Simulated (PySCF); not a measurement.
Gas-phase reaction: 2 H₃SiGeH₃ + GeHCl₃ = 3 GeH₂ + 4 H + H₃SiSiCl₃

Energies from PySCF, thermal terms from the rigid-rotor harmonic-oscillator model, ideal gas at 1 bar. † marks an energy on the PBE0/def2-TZVP geometry and frequencies; other levels use their own. MP2 and CCSD(T) freeze the core. 6-31G* has spherical d functions here. Open shells (unrestricted): H (multiplicity 2); the rest are closed-shell singlets. B3LYP is the form with VWN-RPA correlation. Ge: all electrons, no relativistic terms. GeH₂, H₃SiSiCl₃: computed as isolated molecules; such fragments, hydroxides, amides, oligomers or adducts are transient or little studied in the gas. MP2 isn't extrapolated to the basis-set limit; its ΔH°(298 K) is 1296.9 kJ in def2-SVP and 1334.8 kJ in def2-TZVPP. CCSD(T) isn't extrapolated to the basis-set limit. The harmonic model lacks anharmonicity and excited electronic states, which grow with temperature; levels with a mode under 35 cm⁻¹ are left out. Internal rotation in H₃SiGeH₃, H₃SiSiCl₃ is treated as a harmonic vibration of one conformer, which makes the entropy rough.

ΔH° and ΔS° at 298 K: B3LYP/6-31G* 1291 kJ, 578 J/K; CCSD(T)/def2-SVP† 1300 kJ, 581 J/K; HF/def2-TZVP† 1096 kJ, 581 J/K; MP2/def2-SVP† 1297 kJ, 581 J/K.

Q: With the heat capacities included, give log10 K (1 bar) at 500, 600, 1000, 1600, 2000 K from B3LYP/6-31G*, CCSD(T)/def2-SVP†, HF/def2-TZVP†, MP2/def2-SVP†.

A: 
```csv
T (K),B3LYP/6-31G*,CCSD(T)/def2-SVP†,HF/def2-TZVP†,MP2/def2-SVP†
500,-104.4,-105.2,-83.8,-104.8
600,-81.7,-82.4,-64.6,-82.1
1000,-36.3,-36.6,-26.0,-36.5
1600,-10.8,-11.0,-4.3,-10.8
2000,-2.4,-2.4,2.9,-2.4
```
